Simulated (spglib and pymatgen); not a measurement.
```cif
data_K8N16Ni4O48
_chemical_formula_sum 'K8 Ni4 N16 O48'
_space_group_name_H-M_alt 'Cc'
_space_group_IT_number 9
_space_group_name_Hall 'C -2yc'
_cell_length_a 17.07773
_cell_length_b 7.19365
_cell_length_c 9.23763
_cell_angle_alpha 90.000
_cell_angle_beta 98.053
_cell_angle_gamma 90.000
loop_
_atom_site_label
_atom_site_type_symbol
_atom_site_symmetry_multiplicity
_atom_site_Wyckoff_symbol
_atom_site_fract_x
_atom_site_fract_y
_atom_site_fract_z
_atom_site_occupancy
K1 K 4 a 0.24140 0.34650 0.21710 1
K2 K 4 a 0.44080 0.12940 0.64900 1
Ni1 Ni 4 a 0.12040 0.15410 0.82430 1
N1 N 4 a 0.16600 0.16740 0.52480 1
N2 N 4 a 0.29540 0.16450 0.90360 1
N3 N 4 a 0.44060 0.42660 0.28740 1
N4 N 4 a 0.06240 0.55500 0.41540 1
O1 O 4 a 0.30500 0.07230 0.79290 1
O2 O 4 a 0.23070 0.73840 0.40500 1
O3 O 4 a 0.02540 0.41910 0.45120 1
O4 O 4 a 0.13690 0.06550 0.61670 1
O5 O 4 a 0.42790 0.27310 0.34410 1
O6 O 4 a 0.01090 0.02330 0.76770 1
O7 O 4 a 0.16380 0.10520 0.39360 1
O8 O 4 a 0.08010 0.57250 0.28470 1
O9 O 4 a 0.34550 0.16960 0.01650 1
O10 O 4 a 0.38490 0.53800 0.24650 1
O11 O 4 a 0.08360 0.30950 0.00280 1
O12 O 4 a 0.19620 0.67840 0.05580 1
```

**Question.** How many optical modes are there at Γ, of which symmetry, and which show in IR and Raman spectra?

**Answer.** Point group m, 38 atoms in the primitive cell, 114 modes. Γ = 57A' + 57A''. Acoustic: 2A' + A''. IR active: 55A' + 56A''. Raman active: 55A' + 56A''. Silent: none. (Labels as in phonopy's character tables, standard setting.)

Structure: Materials Project mp-556059, relaxed with DFT. Analysis: spglib and pymatgen, 0.01 Å.
